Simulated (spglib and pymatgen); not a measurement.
# Dy7In(CoGe3)4 in P4/m

Space group P4/m (No. 83); a = b = 10.412 Å, c = 4.202 Å, α = β = γ = 90.00°

```json
[
 {"atom": "Dy", "site": "4k", "symmetry": "m..", "x": "0.3258", "y": "0.3230", "z": "0.5000"},
 {"atom": "Dy", "site": "2f", "symmetry": "2/m..", "x": "0.0000", "y": "0.5000", "z": "0.5000"},
 {"atom": "Dy", "site": "1a", "symmetry": "4/m..", "x": "0.0000", "y": "0.0000", "z": "0.0000"},
 {"atom": "In", "site": "1c", "symmetry": "4/m..", "x": "0.5000", "y": "0.5000", "z": "0.0000"},
 {"atom": "Co", "site": "4j", "symmetry": "m..", "x": "0.1179", "y": "0.2794", "z": "0.0000"},
 {"atom": "Ge", "site": "4j", "symmetry": "m..", "x": "0.2857", "y": "0.1129", "z": "0.0000"},
 {"atom": "Ge", "site": "4j", "symmetry": "m..", "x": "0.2135", "y": "0.4871", "z": "0.0000"},
 {"atom": "Ge", "site": "4k", "symmetry": "m..", "x": "0.0655", "y": "0.1950", "z": "0.5000"}
]
```

In the conventional cell, repeated periodically, the Dy atom at (0.0000, 0.5000, 0.5000) of the first cell is removed; no atom relaxes.

Task: What space group results, and how do the sites split?

Result: Monoclinic, point group 2/m (order 4, from 8), Pearson symbol mP23. Sites in one of the equivalent settings:

Space group P2/m (No. 10); a = 10.412 Å, b = 4.202 Å, c = 10.412 Å, α = 90.00°, β = 90.00°, γ = 90.00°

```json
[
 {"atom": "Dy", "site": "2n", "symmetry": "m", "x": "0.3258", "y": "0.5000", "z": "0.3230"},
 {"atom": "Dy", "site": "2n", "symmetry": "m", "x": "0.3230", "y": "0.5000", "z": "0.6742"},
 {"atom": "Dy", "site": "1e", "symmetry": "2/m", "x": "0.5000", "y": "0.5000", "z": "0.0000"},
 {"atom": "Dy", "site": "1a", "symmetry": "2/m", "x": "0.0000", "y": "0.0000", "z": "0.0000"},
 {"atom": "In", "site": "1g", "symmetry": "2/m", "x": "0.5000", "y": "0.0000", "z": "0.5000"},
 {"atom": "Co", "site": "2m", "symmetry": "m", "x": "0.7206", "y": "0.0000", "z": "0.1179"},
 {"atom": "Co", "site": "2m", "symmetry": "m", "x": "0.1179", "y": "0.0000", "z": "0.2794"},
 {"atom": "Ge", "site": "2m", "symmetry": "m", "x": "0.1129", "y": "0.0000", "z": "0.7143"},
 {"atom": "Ge", "site": "2m", "symmetry": "m", "x": "0.2857", "y": "0.0000", "z": "0.1129"},
 {"atom": "Ge", "site": "2m", "symmetry": "m", "x": "0.2135", "y": "0.0000", "z": "0.4871"},
 {"atom": "Ge", "site": "2m", "symmetry": "m", "x": "0.5129", "y": "0.0000", "z": "0.2135"},
 {"atom": "Ge", "site": "2n", "symmetry": "m", "x": "0.0655", "y": "0.5000", "z": "0.1950"},
 {"atom": "Ge", "site": "2n", "symmetry": "m", "x": "0.8050", "y": "0.5000", "z": "0.0655"}
]
```

The structure is the DFT-relaxed one (GGA, GGA+U or r2SCAN) of Materials Project entry mp-641778. Worked out with spglib and pymatgen to 0.01 Å.
